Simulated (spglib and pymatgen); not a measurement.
**DySbTe3 in R3m**

Space group R3m, hexagonal axes (No. 160); a = b = 4.3561 Å, c = 31.4143 Å, α = β = 90.00°, γ = 120.00°

```json
[
 {"atom": "Dy", "site": "3a", "symmetry": "3m", "x": "0.0000", "y": "0.0000", "z": "0.6024"},
 {"atom": "Sb", "site": "3a", "symmetry": "3m", "x": "0.0000", "y": "0.0000", "z": "0.3989"},
 {"atom": "Te", "site": "3a", "symmetry": "3m", "x": "0.0000", "y": "0.0000", "z": "0.9978"},
 {"atom": "Te", "site": "3a", "symmetry": "3m", "x": "0.0000", "y": "0.0000", "z": "0.7845"},
 {"atom": "Te", "site": "3a", "symmetry": "3m", "x": "0.0000", "y": "0.0000", "z": "0.2165"}
]
```

Question: List all atoms of the conventional cell.

Answer: 15 atoms, in fractional coordinates:

```
atom       x       y       z
----  ------  ------  ------
Dy    0.0000  0.0000  0.6024
Dy    0.3333  0.6667  0.2691
Dy    0.6667  0.3333  0.9357
Sb    0.0000  0.0000  0.3989
Sb    0.3333  0.6667  0.0656
Sb    0.6667  0.3333  0.7322
Te    0.0000  0.0000  0.9978
Te    0.3333  0.6667  0.6645
Te    0.6667  0.3333  0.3311
Te    0.0000  0.0000  0.7845
Te    0.3333  0.6667  0.4512
Te    0.6667  0.3333  0.1178
Te    0.0000  0.0000  0.2165
Te    0.3333  0.6667  0.8832
Te    0.6667  0.3333  0.5498
```

The structure is the DFT-relaxed one (GGA, GGA+U or r2SCAN) of Materials Project entry mp-1225550. Worked out with spglib and pymatgen to 0.01 Å.
